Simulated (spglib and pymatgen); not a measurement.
Space group Pnma (No. 62); a = 11.4746 Å, b = 4.0884 Å, c = 5.5997 Å, α = β = γ = 90.00°

```tsv
atom	site	symmetry	x	y	z
Y	4c	.m.	0.1456	0.2500	0.4865
Se	4c	.m.	0.1690	0.2500	0.9869
F	4c	.m.	0.0569	0.7500	0.4799
```

All Y atoms are moved by 0.15 Å along [100], the rest is kept.

Which space group has the crystal after this change?

Orthorhombic, point group mm2 (order 4, from 8), Pearson symbol oP12. Geometry alone; nothing is said of energy. Sites in one of the equivalent settings:

Space group Pmc2₁ (No. 26); a = 4.088 Å, b = 5.600 Å, c = 11.475 Å, α = β = γ = 90.00°

```tsv
atom	site	symmetry	x	y	z
Y	2b	m..	0.5000	0.7365	0.3675
Y	2a	m..	0.0000	0.2365	0.1586
Se	2b	m..	0.5000	0.2369	0.3310
Se	2a	m..	0.0000	0.7369	0.1690
F	2b	m..	0.5000	0.2299	0.0569
F	2a	m..	0.0000	0.7299	0.4431
```

Structure: Materials Project mp-1187888, relaxed with DFT. (spglib and pymatgen; tolerance 0.01 Å.)
